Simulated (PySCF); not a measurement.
Gas-phase reaction: InF + F₂ ⇌ InF₃

Computed with PySCF (xtb for GFN2) and rigid-rotor harmonic-oscillator thermochemistry at 1 bar. † marks an energy on the PBE0/def2-TZVP geometry and frequencies; other levels use their own. All species are closed-shell singlets. In: scalar-relativistic def2 core potential, no spin-orbit coupling.

```tsv
level	ΔH°(298 K), kJ
GFN2-xTB	-301
PBE0/def2-QZVP†	___
PBE0/def2-SVP†	___
r2SCAN/def2-TZVP†	-519
LDA/def2-TZVP†	___
ωB97X-V/def2-TZVP†	-528
```

Problem. Complete the blanks.

Solution. 
- PBE0/def2-QZVP†, ΔH°(298 K), kJ: -513
- PBE0/def2-SVP†, ΔH°(298 K), kJ: -482
- LDA/def2-TZVP†, ΔH°(298 K), kJ: -504
